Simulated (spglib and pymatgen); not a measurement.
Space group C2/c (No. 15); a = 9.9634 Å, b = 8.8534 Å, c = 9.1216 Å, α = γ = 90.00°, β = 103.50°

| atom | site | symmetry | x | y | z |
|---|---|---|---|---|---|
| Tl | 8f | 1 | 0.0818 | 0.3499 | 0.4403 |
| B | 8f | 1 | 0.2005 | 0.0099 | 0.2347 |
| B | 8f | 1 | 0.3212 | 0.2513 | 0.1804 |
| B | 8f | 1 | 0.4265 | 0.4617 | 0.0664 |
| O | 8f | 1 | 0.0791 | 0.0119 | 0.0987 |
| O | 8f | 1 | 0.1566 | 0.0598 | 0.3681 |
| O | 8f | 1 | 0.2502 | 0.3522 | 0.2476 |
| O | 8f | 1 | 0.3092 | 0.0992 | 0.1969 |
| O | 8f | 1 | 0.4104 | 0.3041 | 0.0973 |

Compute the powder pattern for Fe Kα radiation (λ = 1.93735 Å).

Simulated powder pattern, Fe Kα, λ = 1.93735 Å (kinematic, ideal powder, no thermal factors, no anomalous dispersion; the 30 strongest lines at most, above 1 %, up to 2θ = 90°):

```tsv
2θ (°)	d (Å)	I/Imax (%)	hkl
17.05	6.535	55	(110)
19.54	5.708	100	(-1 1 1)
23.07	4.844	19	(200)
25.23	4.435	38	(002)
28.31	3.961	20	(021)
32.83	3.427	30	(112)
34.84	3.236	97	(-2 2 1)
36.60	3.085	54	(-3 1 1)
38.39	2.946	77	(202)
38.74	2.921	27	(221)
39.47	2.869	53	(-1 1 3)
40.14	2.823	61	(130)
40.37	2.807	10	(-3 1 2)
42.13	2.695	25	(311)
46.41	2.459	41	(023)+(-1 3 2)
47.88	2.387	41	(-2 2 3)
48.22	2.371	21	(-4 0 2)
49.56	2.311	34	(132)
51.69	2.222	16	(-2 0 4)
51.91	2.213	10	(040)
53.04	2.169	22	(-4 2 1)
57.53	2.013	12	(-3 1 4)
58.69	1.977	24	(421)
66.38	1.770	13	(242)
69.80	1.693	13	(-3 3 4)
72.02	1.648	10.0	(115)
72.07	1.647	16	(025)
73.07	1.627	12	(-5 3 2)
76.81	1.559	13	(-3 5 1)
78.62	1.529	12	(-1 5 3)
```

Coordinates from mp-1194874 of the Materials Project (computed, not measured). (spglib and pymatgen; tolerance 0.01 Å.)
